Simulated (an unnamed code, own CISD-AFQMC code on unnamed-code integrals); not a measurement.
HFGeO, SMILES `[OH][Ge][F]` (excited triplet; H–O–Ge–F torsion 98°) (charge 0, multiplicity 3). This triplet is an excited state, 3.28 eV above the relaxed singlet at the level frozen-core CCSD(T)/cc-pVTZ // B3LYP-D3(BJ)/def2-TZVP (unnamed code).

Cartesian coordinates (Å):
SMILES: [F][Ge][OH]
```xyz
4

O     -1.0159     0.1222     0.4096
Ge     0.5915     0.6412    -0.2540
F      1.9430    -0.4291     0.1238
H     -1.5185    -0.3343    -0.2795
```
Charge 0, spin multiplicity 3.

Frozen-core correlation energies in cc-pVDZ at a geometry from B3LYP-D3(BJ)/def2-TZVP, on an HF energy of -2250.18964 Ha (<S^2> = 2.01). Wave-function levels are from the unnamed code, the walk from an own CISD-AFQMC code on the unnamed code integrals (time step 0.005/Ha, trial state from CCSD amplitudes, largest double 0.03).

```json
[
 {"level": "MP2", "correlation energy (mHa)": "-453.7"},
 {"level": "CCSD", "correlation energy (mHa)": "-465.1"},
 {"level": "CCSD(T)", "correlation energy (mHa)": "-476.2"}
]
```

Q: What correlation energy does phaseless AFQMC give, and where does it lie among these levels?

A: -477.8 ± 0.4 mHa (one standard error). AFQMC minus each level: MP2 -24.1 mHa, CCSD -12.7 mHa, CCSD(T) -1.7 mHa.
